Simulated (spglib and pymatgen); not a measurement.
```cif
data_Hg16S24Si4
_chemical_formula_sum 'Si4 Hg16 S24'
_space_group_name_H-M_alt 'Cc'
_space_group_IT_number 9
_space_group_name_Hall 'C -2yc'
_cell_length_a 12.66875
_cell_length_b 7.27820
_cell_length_c 12.67965
_cell_angle_alpha 90.000
_cell_angle_beta 110.326
_cell_angle_gamma 90.000
loop_
_atom_site_label
_atom_site_type_symbol
_atom_site_symmetry_multiplicity
_atom_site_Wyckoff_symbol
_atom_site_fract_x
_atom_site_fract_y
_atom_site_fract_z
_atom_site_occupancy
Si1 Si 4 a 0.09530 0.22800 0.89680 1
Hg1 Hg 4 a 0.02850 0.30760 0.30500 1
Hg2 Hg 4 a 0.15830 0.05950 0.65150 1
Hg3 Hg 4 a 0.34340 0.11770 0.45770 1
Hg4 Hg 4 a 0.32300 0.40280 0.14560 1
S1 S 4 a 0.21510 0.23800 0.26620 1
S2 S 4 a 0.02630 0.01050 0.44460 1
S3 S 4 a 0.27420 0.24030 0.94930 1
S4 S 4 a 0.02580 0.73540 0.21800 1
S5 S 4 a 0.33840 0.24580 0.64570 1
S6 S 4 a 0.04720 0.53230 0.47030 1
```

Problem. Which lines does a powder of this crystal give with neutron radiation (λ = 1.5401 Å)?

Solution. Simulated powder pattern, neutron, λ = 1.5401 Å (kinematic, ideal powder, no thermal factors, coherent scattering alone; the 30 strongest lines at most, above 1 %, up to 2θ = 90°):

```tsv
2θ (°)	I/Imax (%)	hkl
22.48	48	(112)
24.33	35	(-1 1 3)
24.34	39	(-3 1 1)
24.56	53	(202)
25.39	100	(-3 1 2)
25.57	80	(021)
25.58	23	(310)
28.50	34	(-2 0 4)
28.52	31	(-4 0 2)
28.73	32	(022)
28.81	41	(113)
29.93	45	(-2 2 2)
30.03	23	(004)
30.05	32	(400)
30.87	41	(-1 1 4)
31.04	30	(221)
33.25	24	(-2 2 3)
33.55	37	(312)
42.94	27	(-1 3 3)
42.95	24	(-3 3 1)
45.51	40	(025)
45.58	47	(-3 3 3)
45.73	37	(006)
45.75	22	(314)
45.77	28	(600)
46.93	29	(-4 2 5)
52.16	29	(-3 1 7)
53.49	49	(333)+(-7 1 4)
68.38	31	(-9 1 2)+(317)
80.77	22	(260)+(354)
```

Structure: Materials Project mp-17948, relaxed with DFT. Analysis: spglib and pymatgen, 0.01 Å.
